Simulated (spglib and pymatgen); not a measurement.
The cell below is in an arbitrary setting: basis, origin, orientation and order of atoms are not standard.

```yaml
crystal:
  lattice:
    - [-8.45959, 2.57242, 5.87883]
    - [-13.95035, 0.00000, 5.87883]
    - [-2.96883, 0.00000, 5.87883]
  atoms:
    - { symbol: Ca, position: [0.35551, 0.46600, 0.10472] }
    - { symbol: Ca, position: [0.35551, 0.76307, 0.20440] }
    - { symbol: Ca, position: [0.35551, 0.11030, 0.71818] }
    - { symbol: Ca, position: [0.35551, 0.81323, 0.61850] }
    - { symbol: N, position: [0.35551, 0.60412, 0.20983] }
    - { symbol: N, position: [0.35551, 0.28715, 0.69557] }
    - { symbol: N, position: [0.35551, 0.97218, 0.61307] }
    - { symbol: N, position: [0.35551, 0.28915, 0.12733] }
    - { symbol: W, position: [0.35551, 0.14351, 0.18638] }
    - { symbol: W, position: [0.35551, 0.43279, 0.63652] }
```

Question: Determine the space group and list the independent atoms.

Answer: Monoclinic, point group 2/m, Pearson symbol mS20; the primitive cell holds 10 atoms. Sites, in one of the equivalent choices of origin:

Space group C2/m (No. 12); a = 10.9815 Å, b = 5.1448 Å, c = 6.5859 Å, α = γ = 90.00°, β = 116.79°

```json
[
 {"atom": "Ca", "site": "4i", "symmetry": "m", "x": "0.3221", "y": "0.0000", "z": "0.3711"},
 {"atom": "Ca", "site": "4i", "symmetry": "m", "x": "0.0251", "y": "0.0000", "z": "0.7679"},
 {"atom": "W", "site": "4i", "symmetry": "m", "x": "0.1446", "y": "0.5000", "z": "0.1303"},
 {"atom": "N", "site": "4i", "symmetry": "m", "x": "0.1840", "y": "0.0000", "z": "0.6144"},
 {"atom": "N", "site": "4i", "symmetry": "m", "x": "0.4990", "y": "0.0000", "z": "0.2169"}
]
```

The structure is the DFT-relaxed one (GGA, GGA+U or r2SCAN) of Materials Project entry mp-1446433. (spglib and pymatgen; tolerance 0.01 Å.)
